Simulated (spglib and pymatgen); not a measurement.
# DyH4I3O11 in P-1

Space group P-1 (No. 2); a = 7.1332 Å, b = 7.5624 Å, c = 10.8500 Å, α = 94.09°, β = 106.02°, γ = 108.29°

```json
[
 {"atom": "Dy", "site": "2i", "symmetry": "1", "x": "0.0980", "y": "0.4174", "z": "0.7874"},
 {"atom": "H", "site": "2i", "symmetry": "1", "x": "0.1351", "y": "0.2566", "z": "0.3887"},
 {"atom": "H", "site": "2i", "symmetry": "1", "x": "0.1914", "y": "0.0721", "z": "0.3768"},
 {"atom": "H", "site": "2i", "symmetry": "1", "x": "0.2395", "y": "0.1051", "z": "0.8606"},
 {"atom": "H", "site": "2i", "symmetry": "1", "x": "0.2697", "y": "0.0937", "z": "0.7199"},
 {"atom": "I", "site": "2i", "symmetry": "1", "x": "0.7371", "y": "0.2716", "z": "0.4482"},
 {"atom": "I", "site": "2i", "symmetry": "1", "x": "0.2902", "y": "0.3628", "z": "0.1630"},
 {"atom": "I", "site": "2i", "symmetry": "1", "x": "0.3034", "y": "0.8410", "z": "0.0622"},
 {"atom": "O", "site": "2i", "symmetry": "1", "x": "0.2460", "y": "0.2094", "z": "0.3792"},
 {"atom": "O", "site": "2i", "symmetry": "1", "x": "0.8623", "y": "0.2810", "z": "0.1035"},
 {"atom": "O", "site": "2i", "symmetry": "1", "x": "0.0953", "y": "0.8328", "z": "0.1312"},
 {"atom": "O", "site": "2i", "symmetry": "1", "x": "0.3552", "y": "0.0837", "z": "0.0268"},
 {"atom": "O", "site": "2i", "symmetry": "1", "x": "0.2884", "y": "0.4656", "z": "0.0139"},
 {"atom": "O", "site": "2i", "symmetry": "1", "x": "0.2406", "y": "0.5549", "z": "0.2476"},
 {"atom": "O", "site": "2i", "symmetry": "1", "x": "0.5737", "y": "0.4375", "z": "0.2444"},
 {"atom": "O", "site": "2i", "symmetry": "1", "x": "0.0579", "y": "0.6210", "z": "0.6257"},
 {"atom": "O", "site": "2i", "symmetry": "1", "x": "0.0990", "y": "0.7904", "z": "0.4105"},
 {"atom": "O", "site": "2i", "symmetry": "1", "x": "0.6074", "y": "0.0397", "z": "0.3474"},
 {"atom": "O", "site": "2i", "symmetry": "1", "x": "0.2311", "y": "0.1664", "z": "0.7827"}
]
```

Q: Generate every atomic position in the conventional cell.

A: 38 atoms, in fractional coordinates:

```tsv
atom	x	y	z
Dy	0.0980	0.4174	0.7874
Dy	0.9020	0.5826	0.2126
H	0.1351	0.2566	0.3887
H	0.8649	0.7434	0.6113
H	0.1914	0.0721	0.3768
H	0.8086	0.9279	0.6232
H	0.2395	0.1051	0.8606
H	0.7605	0.8949	0.1394
H	0.2697	0.0937	0.7199
H	0.7303	0.9063	0.2801
I	0.2629	0.7284	0.5518
I	0.7371	0.2716	0.4482
I	0.2902	0.3628	0.1630
I	0.7098	0.6372	0.8370
I	0.3034	0.8410	0.0622
I	0.6966	0.1590	0.9378
O	0.2460	0.2094	0.3792
O	0.7540	0.7906	0.6208
O	0.1377	0.7190	0.8965
O	0.8623	0.2810	0.1035
O	0.0953	0.8328	0.1312
O	0.9047	0.1672	0.8688
O	0.3552	0.0837	0.0268
O	0.6448	0.9163	0.9732
O	0.2884	0.4656	0.0139
O	0.7116	0.5344	0.9861
O	0.2406	0.5549	0.2476
O	0.7594	0.4451	0.7524
O	0.4263	0.5625	0.7556
O	0.5737	0.4375	0.2444
O	0.0579	0.6210	0.6257
O	0.9421	0.3790	0.3743
O	0.0990	0.7904	0.4105
O	0.9010	0.2096	0.5895
O	0.3926	0.9603	0.6526
O	0.6074	0.0397	0.3474
O	0.2311	0.1664	0.7827
O	0.7689	0.8336	0.2173
```

Structure: Materials Project mp-24831, relaxed with DFT. By spglib and pymatgen, symprec 0.01 Å.
